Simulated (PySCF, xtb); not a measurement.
disilene cation (H4Si2), SMILES [SiH2]=[SiH2] (connectivity only; charge and spin as stated), charge +1, multiplicity 2.

Harmonic wavenumbers (cm⁻¹) from GFN2-xTB (xtb) at its own minimum, in rising order: 222, 247, 354, 396, 519, 554, 656, 770, 2277, 2293, 2295, 2309.

Problem. What does PySCF 2.14.0 with PBE0-D3(BJ)/def2-TZVP give at its own minimum? (Estimate from the structure and the level; the computed values follow.)

Solution. 354, 369, 393, 521, 536, 599, 847, 933, 2280, 2281, 2323, 2331. Paired by order, the mean absolute difference is 75 cm⁻¹ and the zero-point energies are 18.4 and 19.7 kcal/mol.
